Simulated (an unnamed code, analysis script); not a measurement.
# Calculated records

## FeNi (Tetrataenite): energy against the total moment

The structure is tetragonal, space group P4/mmm (No. 123). Conventional cell: a = 2.533 Å, b = 2.533 Å, c = 3.582 Å, α = 90.00°, β = 90.00°, γ = 90.00°. Nearest to Fe lie 8 Ni at 2.53 Å and 4 Fe at 2.53 Å. Nearest to Ni lie 8 Fe at 2.53 Å and 4 Ni at 2.53 Å. Farther neighbours are not listed.

```xyz
2
Lattice="2.5330 0.0000 0.0000 0.0000 2.5330 0.0000 0.0000 0.0000 3.5820" Properties=species:S:1:pos:R:3 pbc="T T T"
Fe    0.0000    0.0000    0.0000
Ni    1.2665    1.2665    1.7910
```

| Quantity | Value |
| --- | --- |
| method | PBE, PAW set soft_1; collinear runs at fixed total moment and in a field on the spins (and 4 further levels or steps) |
| program | unnamed code and analysis script 1 |
| settings of one run | cutoff 420 eV, 15×15×11 k-mesh, Fermi-Dirac occupations, smearing width 0.05 eV |
| notes | The program’s warnings: seeded moment not kept. In doubt: the program’s search for lower states was switched off, so a lower magnetic state than those reached may exist. |
| state of the free run | ferromagnetic |
| net moment of the free run | 3.29 μB |
| energy of the free run from the state without spin | -657 meV a cell |
| lowest of the fixed moments tried | M = 3.321 μB, -656 meV |
| dM/dB between 0 and 300 T | 0.0510 μB a cell per 1000 T |

At this level the system is magnetic: the free run keeps 2.69 μB on the largest site. No other order was typed. Among the fixed moments, E(M) falls 656 meV below the state without spin and is lowest near 3.321 μB on this grid.

Measured cost of this study's runs, whether or not they are used above (unnamed code, FeNi, 2 atoms, cutoff 420 eV), on shared hosts:

| run | level | k-mesh | hardware | runs | wall time |
| --- | --- | --- | --- | --- | --- |
| SCF | PBE, spin-polarised | 13×13×9 | 2 threads of Intel Xeon at 2.50GHz (Skylake/Cascade Lake) | 1 | 26 s |
| SCF, from a saved state | PBE, spin-polarised | 15×15×11 | 2 threads of Intel Xeon at 2.50GHz (Skylake/Cascade Lake) | 1 | 21 s |
| SCF | PBE | 15×15×11 | 1 thread of Intel Xeon at 2.50GHz (Skylake/Cascade Lake) | 2 | 11 to 12 s each |
| SCF | PBE, spin-polarised | 15×15×11 | 1 thread of Intel Xeon at 2.50GHz (Skylake/Cascade Lake) | 13 | 32 to 54 s each |

Each time is that of one step. Some steps read the files of earlier runs, which need not all be listed here.

[Logs and program files are shortened in this print: banners, set-up blocks, solver, clock and traceback lines can be left out without a mark of their own.]

[Logs are printed without paths, hosts, clocks, repeated set-up lines and the standing remarks that a program may print on its own settings, such as how far it seeks lower states.]

[Hosts, paths, dates, database ids (printed as entryN), source tags and the programs' standing remarks are cut or masked in the printed files.]
